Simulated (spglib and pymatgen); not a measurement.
**K₂GeF₆: a form to analyse**

A powder of K2GeF6 is hexagonal.

Simulated powder pattern, Co Kα, λ = 1.79026 Å (kinematic, ideal powder, no thermal factors, no anomalous dispersion; the 18 strongest lines at most, above 1 %, up to 2θ = 90°):

```
2θ (°)  I/Imax (%)
------  ----------
20.95           18
22.38           32
23.78          100
30.84           59
36.71           58
40.14           34
43.42           16
44.21           14
45.67          8.9
48.68           79
55.52           39
62.49           11
66.11          9.4
68.42           21
74.63           19
78.07           25
82.88           11
86.18           14
```

Task: Index the lines and give the lattice centring and cell parameters.

Result: Centring P, a = 5.685 Å, b = 5.685 Å, c = 9.227 Å, α = 90.00°, β = 90.00°, γ = 120.00°. Lines: 20.95° (1 0 -1 0), 22.38° (0002), 23.78° (1 0 -1 1), 30.84° (1 0 -1 2), 36.71° (1 1 -2 0), 40.14° (1 0 -1 3), 43.42° (1 1 -2 2), 44.21° (2 0 -2 1), 45.67° (0004), 48.68° (2 0 -2 2), 55.52° (2 0 -2 3), 62.49° (2 1 -3 2), 66.11° (3 0 -3 0), 68.42° (2 1 -3 3), 74.63° (2 0 -2 5), 78.07° (2 2 -4 0), 82.88° (1 1 -2 6), 86.18° (2 1 -3 5). The structure behind the pattern has space group P6₃mc (No. 186); the lines alone need not fix it.

Structure: Materials Project mp-14168, relaxed with DFT. (spglib and pymatgen; tolerance 0.01 Å.)
